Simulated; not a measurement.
Energy per area of a face: (10-10) film, 8 layers, bare. Against the bulk crystal on the same in-plane k-mesh (and the ending's molecule); atoms relaxed in the symmetry of the start, in-plane lattice held, smallest surface cell. Spin was allowed only where a name says so.

Candidates: SiC (wurtzite, 2H); AlN (wurtzite); BN (wurtzite, the less common polytype); GaN (wurtzite). Scalar-relativistic, no spin-orbit coupling.

### Question
Rank these by energy per area (lowest first), as PBE gives it.

### Answer
GaN (wurtzite) (1.6 J/m²), BN (wurtzite, the less common polytype) (1.9 J/m²), AlN (wurtzite) (2.1 J/m²), SiC (wurtzite, 2H) (2.3 J/m²)
